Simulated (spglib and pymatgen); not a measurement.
```
CELL_PARAMETERS angstrom
      3.50569     0.00000     0.00000
      0.00000     3.50569     0.00000
      0.00000     0.00000     3.50569
ATOMIC_POSITIONS crystal
  Ca 0.00000 0.00000 0.00000
  Pd 0.50000 0.50000 0.50000
```

Q: Write the same structure as an XYZ file.

A: 
```xyz
2
Lattice="3.5057 0.0000 0.0000 0.0000 3.5057 0.0000 0.0000 0.0000 3.5057" Properties=species:S:1:pos:R:3 pbc="T T T"
Ca     0.0000     0.0000     0.0000
Pd     1.7528     1.7528     1.7528
```

The structure is the DFT-relaxed one (GGA, GGA+U or r2SCAN) of Materials Project entry mp-213. Worked out with spglib and pymatgen to 0.01 Å.
